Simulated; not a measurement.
Diatomics of Cl, each in the spin that came lowest. Constants are fits to seven points; singlets stay restricted, spin–orbit terms are absent, and elements to Kr are non-relativistic.

Comparison levels: CCSD(T)/CBS(aug-cc-pV(Q+d)Z, aug-cc-pV(5+d)Z) for HCl (2S+1 = 1); CCSD(T)/CBS(aug-cc-pV(T+d)Z, aug-cc-pV(Q+d)Z) for AlCl (2S+1 = 1), ClF (2S+1 = 1), ClO (2S+1 = 2), BeCl (2S+1 = 2); CCSD(T)/def2-QZVPP for MgCl (2S+1 = 2), NaCl (2S+1 = 1). Inner cores are frozen. CBS: X⁻³ on the correlation energy.

Codes: the unnamed code. Each number belongs to the level named with it.

Task: Order AlCl (2S+1 = 1), MgCl (2S+1 = 2), NaCl (2S+1 = 1), ClF (2S+1 = 1), ClO (2S+1 = 2), HCl (2S+1 = 1), BeCl (2S+1 = 2) by the bond length r_e at the comparison level, lowest first.

Result: HCl (2S+1 = 1) (1.276 Å), ClO (2S+1 = 2) (1.570 Å), ClF (2S+1 = 1) (1.629 Å), BeCl (2S+1 = 2) (1.804 Å), AlCl (2S+1 = 1) (2.139 Å), MgCl (2S+1 = 2) (2.201 Å), NaCl (2S+1 = 1) (2.364 Å)
